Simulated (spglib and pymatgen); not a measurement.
```
CELL_PARAMETERS angstrom
      5.13767    -1.84888     0.00000
      5.13767     1.84888     0.00000
     -4.24569     0.00000     7.19933
ATOMIC_POSITIONS crystal
  Ta 0.84886 0.84886 0.81101
  Ta 0.15114 0.15114 0.18899
  Sb 0.14828 0.14828 0.53530
  Sb 0.85172 0.85172 0.46470
  Sb 0.40462 0.40462 0.11031
  Sb 0.59538 0.59538 0.88969
```

Q: Give the reciprocal lattice vectors (with 2π) and the volume of the Brillouin zone.

A: rows in 1/Å:
```
 0.6115  -1.6992   0.3606
 0.6115   1.6992   0.3606
 0.0000   0.0000   0.8727
```

Zone volume 1.814 Å⁻³.

Q: How many irreducible k-points remain of a Γ-centred 13×13×6 mesh, with time reversal?

A: 280 of 1014.

The structure is the DFT-relaxed one (GGA, GGA+U or r2SCAN) of Materials Project entry mp-11697. Analysis: spglib and pymatgen, 0.01 Å.
